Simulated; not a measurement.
## Unnamed-code run on a (101) slab of GaN (cut from a parent of space group no. 216; 16 atoms in the cell): self-consistent single point

Level of theory: PBE, PAW files (plane waves; the unnamed code).

Input:

Input for the unnamed code:
```yaml
crystal:
  lattice:
    - [4.507000, 0.000000, 0.000000]
    - [0.000000, 6.373861, 0.000000]
    - [0.000000, 0.000000, 18.780400]
  atoms:
    - { symbol: Ga, position: [-0.001994, 0.791545, 0.457680] }
    - { symbol: Ga, position: [0.508236, 0.559767, 0.374000] }
    - { symbol: Ga, position: [-0.005832, 0.301634, 0.453322] }
    - { symbol: Ga, position: [0.499063, 0.062992, 0.374303] }
    - { symbol: Ga, position: [0.020464, 0.298171, 0.628025] }
    - { symbol: Ga, position: [0.500815, 0.064989, 0.543900] }
    - { symbol: Ga, position: [-0.016987, 0.797290, 0.627575] }
    - { symbol: Ga, position: [0.489524, 0.557551, 0.541679] }
    - { symbol: N, position: [0.263404, 0.307204, 0.373600] }
    - { symbol: N, position: [0.740848, 0.552433, 0.456423] }
    - { symbol: N, position: [0.260509, 0.802221, 0.371797] }
    - { symbol: N, position: [0.759523, 0.060420, 0.455362] }
    - { symbol: N, position: [0.236565, 0.799832, 0.544625] }
    - { symbol: N, position: [0.736465, 0.050144, 0.629211] }
    - { symbol: N, position: [0.247650, 0.300174, 0.540040] }
    - { symbol: N, position: [0.761749, 0.550768, 0.628439] }
kpoints:
  mp_grid: { grid: [4, 3, 1] }
hamiltonian:
  xc: pbe
  pseudopotentials: { paw: { folder: ./paw }, kind: paw }
scf:
  occupations: { method: methfessel_paxton, width: 0.1 eV }
output:
  forces: true
  eigenvalues: true
  stress: true
```

Output (repeated stretches shortened):

```
WARN basis.ecutwfc = 420 eV, the default
WARN dft: RAYON_NUM_THREADS=1 ignored (pool sized by the plan → 1); use --threads N
Pseudopotentials: kind: paw
Pseudopotential: Ga, paw, valence charge 13
Pseudopotential: N, paw, valence charge 5
Crystal: 16 atoms, lattice volume = 539.504 Å³
Basis set: ecut = 420 eV, 10521 PW (Γ), exchange–correlation on 64×90×256 points (8 copies of the dense FFT grid, shifted against one another)
Bands: 88, of which v1, the nominal top of the filled ones, is band 72 counted from 1 (71 counted from 0)
Symmetry: 1 space group operations
Space group: P1 (ITA 1), of the structure as read, at distance tolerance 8.1e-5 Å
k-points: 7 of 12 (time reversal used)
Initial density: superposition of atomic densities (neutral atoms: chi_scale 0, normalization atom)
Initial wavefunctions: pseudopotential atomic-orbital guess
Eigensolver: davidson
Functional: x = pbe(κ = 0.804, μ = 0.2195149727645171), c = pbe(β = 0.06672455060314922)
SCF iter   1: F=—  HF=-33354.469641 eV  |F-HF|=—  |Δ(HF+E_count)|=         —  Δρ=1.00e-1  dr2=7.22e1  ethr=3.10e-3  ⟨swp⟩=6.1  Hψ=2531  notcnv=0  defer=24
all-band conjugate gradients solve this SCF's bands
preconditioner: auto → Resta (q_TF=auto, 2.189 Å⁻¹)
SCF iter   2: F=—  HF=-33336.411752 eV  |F-HF|=—  |Δ(HF+E_count)|=    1.81e1  S|Δr|=    0.00e0  Δρ=4.33e-2  dr2=5.75e0  ethr=3.10e-3  ⟨swp⟩=4.0  Hψ=1456  notcnv=0  defer=84
SCF iter   3: F=—  HF=-33335.274027 eV  |F-HF|=—  |Δ(HF+E_count)|=    1.14e0  S|Δr|=    0.00e0  Δρ=1.70e-2  dr2=1.09e0  ethr=3.10e-3  ⟨swp⟩=2.4  Hψ=975  notcnv=0  defer=80
SCF iter   4: F=—  HF=-33335.314517 eV  |F-HF|=—  |Δ(HF+E_count)|=   4.05e-2  S|Δr|=    0.00e0  Δρ=1.19e-2  dr2=9.21e-1  ethr=7.54e-4  ⟨swp⟩=2.1  Hψ=1027  notcnv=0  defer=80
SCF iter   5: F=—  HF=-33335.151501 eV  |F-HF|=—  |Δ(HF+E_count)|=   1.63e-1  S|Δr|=    0.00e0  Δρ=1.63e-3  dr2=2.38e-2  ethr=6.39e-4  ⟨swp⟩=2.0  Hψ=860  notcnv=0  defer=80
SCF iter   6: F=—  HF=-33335.148342 eV  |F-HF|=—  |Δ(HF+E_count)|=   3.16e-3  S|Δr|=    0.00e0  Δρ=8.15e-4  dr2=3.42e-3  ethr=1.65e-5  ⟨swp⟩=2.0  Hψ=990  notcnv=0  defer=80
SCF iter   7: F=—  HF=-33335.149751 eV  |F-HF|=—  |Δ(HF+E_count)|=   1.41e-3  S|Δr|=    0.00e0  Δρ=5.95e-4  dr2=3.44e-3  ethr=2.38e-6  ⟨swp⟩=2.0  Hψ=1023  notcnv=0  defer=80
SCF iter   8: F=—  HF=-33335.149533 eV  |F-HF|=—  |Δ(HF+E_count)|=   2.18e-4  S|Δr|=    0.00e0  Δρ=1.55e-4  dr2=2.54e-4  ethr=2.38e-6  ⟨swp⟩=2.0  Hψ=658  notcnv=0  defer=80
SCF iter   9: F=—  HF=-33335.149612 eV  |F-HF|=—  |Δ(HF+E_count)|=   7.86e-5  S|Δr|=    0.00e0  Δρ=1.44e-4  dr2=1.36e-4  ethr=1.76e-7  ⟨swp⟩=2.0  Hψ=1028  notcnv=0  defer=80
SCF iter  10: F=—  HF=-33335.149596 eV  |F-HF|=—  |Δ(HF+E_count)|=   1.62e-5  S|Δr|=    0.00e0  Δρ=5.65e-5  dr2=2.04e-5  ethr=9.46e-8  ⟨swp⟩=2.3  Hψ=1005  notcnv=0  defer=80
SCF iter  11: F=—  HF=-33335.149566 eV  |F-HF|=—  |Δ(HF+E_count)|=   2.97e-5  S|Δr|=    0.00e0  Δρ=1.62e-5  dr2=1.58e-6  ethr=1.41e-8  ⟨swp⟩=2.1  Hψ=966  notcnv=0  defer=80
SCF iter  12: F=—  HF=-33335.149566 eV  |F-HF|=—  |Δ(HF+E_count)|=   2.40e-7  S|Δr|=    0.00e0  Δρ=6.19e-6  dr2=1.77e-7  ethr=1.09e-9  ⟨swp⟩=2.3  Hψ=1046  notcnv=0  defer=80
SCF iter  13: F=-33335.149566 eV  HF=-33335.149566 eV  |F-HF|=1.65e-8  |Δ(HF+E_count)|=   1.93e-8  S|Δr|=    0.00e0  Δρ=2.24e-6  dr2=1.69e-8  ethr=6.94e-11  ⟨swp⟩=16.3  Hψ=3452  notcnv=0
SCF 1 converged in 13 iterations: F = -33335.149566 eV  dr2 = 1.69e-8
SCF converged after 13 iterations
Stability not checked (fill_not_monotonic)
Free energy (F): -33335.149566 eV
Harris-Foulkes:  -33335.149566 eV  (|F-HF|=1.65e-8)
Internal energy: -33335.149568 eV  (E = F + TS)
E sigma→0 (E₀):  -33335.149567 eV
Entropy (-TS):   0.000001 eV (0.000 meV/atom)
Fermi energy:    0.201278 eV
Step filling:    the computed levels leave a gap of 0.6858 eV = 6.9 smearing widths
--- Per-component energies (eV) ---
  E_band       = -1464.134311
  E_kinetic    = 1902.291969
  E_local      = -102306.521859  (includes V_loc(G=0)·N_el)
  E_nonlocal   = -444.927582
  E_hartree    = 51940.391881
  E_xc         = -970.451422
  E_vxc        = -1035.577285  (∫ρ·V_xc dr)
  E_paw        = -16979.973649  (= ΣΔE_a)
  E_vpaw       = -3460.193310  (= ΣTr[D̂ρ^β])
  E_aug_tail   = 0.005489  (compensation charges beyond the density's cutoff)
  E_ewald      = 33524.035605
  E_smearing   = 0.000001  (= −TS)
  E_closure    = -0.000000  (closes the sum)
  Σ components = -33335.149566   (vs F -33335.149566, Δ=0.00e0)
--- Forces (eV/Å), atoms counted from 1 ---
  atom   1  Ga     0.48929711     1.27970530    -0.79686211
  atom   2  Ga    -2.68970768    -0.19876265     0.22893157
  atom   3  Ga     0.81836395     0.59631646    -0.00807771
  atom   4  Ga    -2.05691750    -0.97139822     0.92379487
  atom   5  Ga    -2.98927546     0.04077442    -1.16351452
  atom   6  Ga     0.39943411    -1.33659747    -0.13623543
  atom   7  Ga    -1.71077680     0.75239676    -0.98260073
  atom   8  Ga     0.67874271    -0.44461103     1.08738371
  atom   9  N      0.90059201     0.46002744    -1.01075207
  atom  10  N      1.34955232    -0.18112247     0.15707263
  atom  11  N      0.86264909     0.53516177    -0.39922752
  atom  12  N     -0.00363699    -1.43115056     0.01136178
  atom  13  N      1.29393269     0.79094316     0.19540014
  atom  14  N      1.83737547     0.38417436     0.82215509
  atom  15  N      0.37774843     0.72667624     0.69436531
  atom  16  N      0.44272289    -1.00253382     0.37681067
  max |Σ_I F_I| component: 9.63e-5 eV/Å
--- Stress (GPa, compression-positive) ---
       -1.430313      -0.094806       0.376309
       -0.094806       0.270817       0.108416
        0.376309       0.108416       0.094211
  P = ⅓ Tr σ = -0.3551 GPa (-3.551 kbar)
  The stress holds the Pulay correction. Without it, at fixed plane waves, as pw.x and ABINIT print it: P = -0.4533 GPa
--- Band table (eV; the first three rows and the last of 7) ---
  k-point 0: bands = ["-16.0594", "-15.5966", "-15.4111", "-15.3427", "-14.8982", "-14.7813", "-14.7007", "-14.6899", "-14.0683", "-14.0289", "-13.9941", "-13.9731", "-13.9627", "-13.9379", "-13.9186", "-13.8967", "-13.8813", "-13.8755", "-13.8673", [...]
  k-point 1: bands = ["-15.9488", "-15.6310", "-15.4432", "-15.3330", "-14.8792", "-14.7626", "-14.6868", "-14.6774", "-14.0779", "-14.0237", "-13.9935", "-13.9856", "-13.9639", "-13.9366", "-13.9128", "-13.8919", "-13.8734", "-13.8618", "-13.8399", [...]
  k-point 2: bands = ["-15.9461", "-15.6063", "-15.4184", "-15.3494", "-14.8966", "-14.7765", "-14.7010", "-14.6912", "-14.0612", "-14.0227", "-13.9920", "-13.9713", "-13.9542", "-13.9281", "-13.9192", "-13.9027", "-13.8989", "-13.8742", "-13.8517", [...]
  k-point 6: bands = ["-15.7839", "-15.5971", "-15.4362", "-15.3705", "-14.8759", "-14.7594", "-14.6840", "-14.6732", "-14.0664", "-14.0204", "-13.9906", "-13.9731", "-13.9520", "-13.9432", "-13.9182", "-13.9076", "-13.8945", "-13.8735", "-13.8358", [...]
```

The run converged in 13 iterations.

The starting cell comes from a database of computed structures (which also holds hypothetical and non-ambient phases and stackings), without a prior relaxation at this level. The slab is cut from that crystal, and its faces are unrelaxed. Its atoms were displaced at random. Spin polarisation is off, though cut faces can carry moments; a gap of a slab can lie between surface states. Forces in this geometry exceed 1 eV/Å.

Cost on one core of a shared machine: roughly 40 s.
